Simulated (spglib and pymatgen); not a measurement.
## Na(MoSe)3: a form to analyse

Space group P6₃/m (No. 176); a = b = 8.778 Å, c = 4.485 Å, α = β = 90.00°, γ = 120.00°

```
atom  site  symmetry       x       y       z
----  ----  --------  ------  ------  ------
Na      2c      -6..  0.3333  0.6667  0.2500
Mo      6h       m..  0.1476  0.1911  0.2500
Se      6h       m..  0.3814  0.0864  0.2500
```

Q: List the strongest reflections for Cu Kα1 radiation (λ = 1.54056 Å).

A: Simulated powder pattern, Cu Kα1, λ = 1.54056 Å (kinematic, ideal powder, no thermal factors, no anomalous dispersion; the 30 strongest lines at most, above 1 %, up to 2θ = 90°):

```csv
2θ (°),d (Å),I/Imax (%),hkl
11.63,7.602,100,(1 0 -1 0)
23.38,3.801,2.0,(2 0 -2 0)
28.43,3.137,7.4,(1 1 -2 1)
30.81,2.900,1.8,(2 0 -2 1)
31.10,2.873,17,(1 2 -3 0)+(2 1 -3 0)
37.13,2.419,38,(1 2 -3 1)+(2 1 -3 1)
40.18,2.243,18,(0002)
40.87,2.206,11,(3 0 -3 1)
41.10,2.195,2.9,(2 2 -4 0)
41.97,2.151,8.3,(1 0 -1 2)
42.86,2.108,9.3,(1 3 -4 0)+(3 1 -4 0)
46.00,1.971,15,(2 2 -4 1)
47.62,1.908,32,(1 3 -4 1)+(3 1 -4 1)
47.82,1.900,1.8,(4 0 -4 0)
51.66,1.768,8.1,(1 2 -3 2)+(2 1 -3 2)
56.57,1.625,5.2,(2 3 -5 1)+(3 2 -5 1)
58.82,1.568,2.0,(2 2 -4 2)
60.19,1.536,6.6,(1 3 -4 2)+(3 1 -4 2)
64.85,1.437,3.3,(4 2 -6 0)+(2 4 -6 0)
68.69,1.365,7.0,(5 1 -6 0)+(1 5 -6 0)
71.01,1.326,5.3,(1 2 -3 3)+(2 1 -3 3)
73.48,1.288,2.0,(3 0 -3 3)
77.13,1.236,3.3,(2 2 -4 3)
78.33,1.220,7.4,(1 3 -4 3)+(3 1 -4 3)
78.51,1.217,4.6,(5 2 -7 0)+(2 5 -7 0)
79.10,1.210,3.7,(4 2 -6 2)+(2 4 -6 2)
81.94,1.175,6.4,(2 5 -7 1)+(5 2 -7 1)
82.67,1.166,8.5,(5 1 -6 2)+(1 5 -6 2)
85.47,1.135,1.6,(2 3 -5 3)+(3 2 -5 3)
86.78,1.121,1.9,(0004)
```

Structure: Materials Project mp-1186069, relaxed with DFT. (spglib and pymatgen; tolerance 0.01 Å.)
